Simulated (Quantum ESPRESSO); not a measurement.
Quick settings and what they miss: Li₂HfN₂ (P1, 5 atoms in the cell)

Self-consistent single point.

```xyz
5
Lattice="3.2371 0.0000 0.0000 -1.6186 2.8034 0.0000 0.0000 0.0000 5.4236" Properties=species:S:1:pos:R:3 pbc="T T T"
Li     1.5839     0.8968     2.0470
Li    -0.0763     1.9442     3.3964
Hf     0.0265     0.0691     0.0347
N      1.7377     0.7917     4.2629
N     -0.0347     1.9051     1.1062
```

Method: LDA (PW92), PseudoDojo standard norm-conserving (LDA) pseudopotentials (plane waves; Quantum ESPRESSO).

Base settings: ecutwfc = 85 Ry; occupations = fixed; potentials = {Li: Li.upf, Hf: Hf.upf, N: N.upf}; K_POINTS = automatic 6 6 3 0 0 0; nbnd = 20; conv_thr = 1e-10 Ry; mixing_beta = 0.3.

Tight run (finer mesh or higher cutoff; not a proven limit): ecutwfc: 85 Ry → 119 Ry; conv_thr: 1e-10 Ry → 7.3e-11 Ry; K_POINTS: automatic 6 6 3 0 0 0 → automatic 9 9 5 0 0 0. It gave top of the valence band (on the code's own zero) 9.54 eV; gap on the k-point mesh 1.96 eV; pressure -0.51 GPa; largest force (vector length) 2.054 eV/Å.

Quick runs, as changes from the base:
- A: the base itself
- B: ecutwfc: 85 Ry → 42 Ry; occupations: fixed → smearing; nbnd: 20 → default; K_POINTS: automatic 6 6 3 0 0 0 → automatic 2 2 2 0 0 0; smearing: default → cold; degauss: default → 0.0147 Ry
- C: occupations: fixed → smearing; nbnd: 20 → default; conv_thr: 1e-10 Ry → 7.3e-06 Ry; K_POINTS: automatic 6 6 3 0 0 0 → automatic 4 4 4 1 1 1; smearing: default → mp; degauss: default → 0.0099958 Ry; potentials: PseudoDojo standard norm-conserving (PBESOL) [PBEsol]
- D: ecutwfc: 85 Ry → 68 Ry; occupations: fixed → smearing; nbnd: 20 → default; K_POINTS: automatic 6 6 3 0 0 0 → automatic 2 2 2 0 0 0; smearing: default → mp; degauss: default → 0.0099958 Ry
- E: ecutwfc: 85 Ry → 51 Ry; occupations: fixed → smearing; nbnd: 20 → default; K_POINTS: automatic 6 6 3 0 0 0 → automatic 1 1 1 1 1 1; smearing: default → fd; degauss: default → 0.0099958 Ry
- F: ecutwfc: 85 Ry → 51 Ry; occupations: fixed → smearing; nbnd: 20 → default; K_POINTS: automatic 6 6 3 0 0 0 → automatic 6 6 6 1 1 1; smearing: default → mp; degauss: default → 0.036749 Ry

Dashes: time of B, D, E, under 30 s; energy of C, another energy zero; pressure of C, not trusted under this conv_thr with d or f elements.

Gaps are read on each run's own mesh, which may miss the band edges.

† marks runs with another functional, U, potentials or spin treatment: their distance from the tight run is not a convergence error alone.

The count of work is k-points × plane waves × bands × iterations; it is no time. Core times come from one kind of shared machine and are given to one figure; runs under 30 s give none.

The starting cell comes from a database of computed structures (which also holds hypothetical and non-ambient phases and stackings), without a prior relaxation at this level. Its atoms were displaced at random from the sites of space group no. 164. Spin-orbit coupling is off. In the base run, forces exceed 1 eV/Å.

```
run  energy less tight (meV/atom)  pressure less tight (GPa)  largest miss in a force vector (eV/Å)  gap on the mesh less tight (eV)  count of work / tight  core time / tight (rough)
---  ----------------------------  -------------------------  -------------------------------------  -------------------------------  ---------------------  -------------------------
A                             1.2                       0.01                                  0.016                            0.029                   0.17                        0.1
B                           854.4                     -40.84                                  1.538                           -0.265                 0.0091                          –
C†                              –                          –                                  0.271                            0.197                   0.16                        0.2
D                           195.7                       1.64                                  1.512                           -0.252                  0.018                          –
E                           176.5                     -12.62                                  1.757                            0.430                 0.0040                          –
F                           167.4                     -15.26                                  0.025                            0.041                   0.43                        0.4
```

Among the runs at the tight run's level, the energy misses run from 1.2 to 854.4 meV/atom.
